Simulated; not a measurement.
DFT, PBE, plane waves, the program's default PAW files: BeTe, atoms displaced (from the phase in space group 186, mp-1183441), 4 atoms. Basis and mesh were picked for this test and aren't claimed converged.

* **cell**: 4.00, 4.00, 6.59 Å; 90, 90, 120°
* **distance to the nearest atom**: 2.39 to 2.43 Å
* **task**: single point
* **k mesh**: 8×8×4
* **hamiltonian.xc**: pbe
* **kind of files**: paw
* **scf.occupations.method**: fermi_dirac
* **scf.occupations.width**: 0.05 eV
* **output.forces**: true
* **binding of workers (--pin)**: off
* **k-point pools (--kpoint-pools)**: 1
* **memory maximum (--max-ram)**: 8GiB
* **accuracy**: medium (default)
* **basis.precision**: auto (default)
* **basis.xc_grid**: 2 (default)
* **scf.mixing.algorithm**: auto (default)
* **scf.mixing.preconditioner**: auto (default)
* **scf.convergence.dr2_threshold**: 1e-07 (default)
* **scf.lower_state_search**: light (default)
* **k-points after symmetry**: 132
* **bands at the start**: 22
* **electrons**: 36
* **plane waves at Γ**: 1763
* **cutoff (eV)**: 420
* **FFT grid**: 27×27×45
* **symmetry operations**: 1

One run each.

All on 4 threads. Base settings, kept where nothing else is said: scf.eigensolver.kind = auto (default), scf.eigensolver.mixed_precision = false (default), scf.eigensolver.cushion = auto (default), scf.eigensolver.full_accuracy = false (default), scf.algorithm = auto (default) (scf.eigensolver.max_subspace_factor, scf.eigensolver.real_solve not set). The settings tried:
- scf.eigensolver.kind = davidson
- scf.eigensolver.kind = davidson, scf.eigensolver.mixed_precision = true
- scf.eigensolver.mixed_precision = true
- the base settings
- scf.eigensolver.full_accuracy = true
- scf.algorithm = density_mixing
- scf.eigensolver.real_solve = false
- scf.eigensolver.kind = davidson, scf.eigensolver.cushion = true
- scf.eigensolver.kind = davidson, scf.eigensolver.max_subspace_factor = 6
- scf.algorithm = direct_min
- scf.eigensolver.kind = davidson, scf.eigensolver.max_subspace_factor = 2

Question: Name the extremes by applications of H to a band: fewest, most, and any that don't converge.

Answer: Fewest applications of H to a band, with those close behind: scf.eigensolver.real_solve = false (50034); the base settings (50098); scf.algorithm = density_mixing (50098). Most among those that reach the base run's result: scf.algorithm = direct_min (118372). All converged.

```json
[
 {"setting": "scf.eigensolver.real_solve = false", "applications of H to a band": "50034", "SCF iterations (all cycles of the run, searches included)": "7", "end": "converged"},
 {"setting": "the base settings", "applications of H to a band": "50098", "SCF iterations (all cycles of the run, searches included)": "7", "end": "converged"},
 {"setting": "scf.algorithm = density_mixing", "applications of H to a band": "50098", "SCF iterations (all cycles of the run, searches included)": "7", "end": "converged"},
 {"setting": "scf.eigensolver.kind = davidson, scf.eigensolver.max_subspace_factor = 6", "applications of H to a band": "63524", "SCF iterations (all cycles of the run, searches included)": "6", "end": "converged"},
 {"setting": "scf.eigensolver.kind = davidson, scf.eigensolver.mixed_precision = true", "applications of H to a band": "65194", "SCF iterations (all cycles of the run, searches included)": "6", "end": "converged"},
 {"setting": "scf.eigensolver.mixed_precision = true", "applications of H to a band": "65194", "SCF iterations (all cycles of the run, searches included)": "6", "end": "converged"},
 {"setting": "scf.eigensolver.kind = davidson", "applications of H to a band": "65284", "SCF iterations (all cycles of the run, searches included)": "6", "end": "converged"},
 {"setting": "scf.eigensolver.kind = davidson, scf.eigensolver.cushion = true", "applications of H to a band": "67657", "SCF iterations (all cycles of the run, searches included)": "6", "end": "converged"},
 {"setting": "scf.eigensolver.kind = davidson, scf.eigensolver.max_subspace_factor = 2", "applications of H to a band": "70635", "SCF iterations (all cycles of the run, searches included)": "6", "end": "converged"},
 {"setting": "scf.eigensolver.full_accuracy = true", "applications of H to a band": "95981", "SCF iterations (all cycles of the run, searches included)": "6", "end": "converged"},
 {"setting": "scf.algorithm = direct_min", "applications of H to a band": "118372", "SCF iterations (all cycles of the run, searches included)": "5", "end": "converged"}
]
```

An iteration's cost differs between solvers, so these counts don't give the time.

Keys are those of the program.
